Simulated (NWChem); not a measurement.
System: CH₅NSi₂; SMILES C1=N[SiH2][SiH2]1

The following NWChem deck was run.

```
start job
memory heap 200 mb stack 900 mb global 1100 mb
geometry units angstroms noautosym nocenter noautoz
  C      1.350857    -0.395166     0.000000
  N      1.203399     0.882727     0.000000
  Si    -0.592236     1.086209     0.000000
  Si    -0.378908    -1.248440     0.000000
  H      2.369897    -0.831693     0.000000
  H     -1.084403     1.804354     1.213426
  H     -1.084403     1.804354    -1.213426
  H     -0.703657    -2.065057     1.212411
  H     -0.703657    -2.065057    -1.212411
end
basis spherical
  C library def2-svp
  N library def2-svp
  Si library def2-svp
  H library def2-svp
end
dft
  xc b3lyp
  iterations 150
end
cosmo
  do_cosmo_smd true
  solvent meg
end
task dft energy
```

The geometry was optimised at PBE0/def2-SVP. B3LYP is NWChem's, with the RPA form of VWN correlation. Solvent: ethylene glycol.

Level: B3LYP/def2-SVP with SMD (1 M gas to 1 M solution), gas-phase geometry. Reactions with the solvent are ignored.

Problem. What results follow from this input? (B3LYP/def2-SVP, SMD on the gas-phase geometry.) Quantities: solvation free energy (kcal/mol); cavity-dispersion-structure term (kcal/mol); dipole in solution (D).

Solution. 
* **solvation free energy (kcal/mol)**: 0.3
* **cavity-dispersion-structure term (kcal/mol)**: 3.3
* **dipole in solution (D)**: 2.38
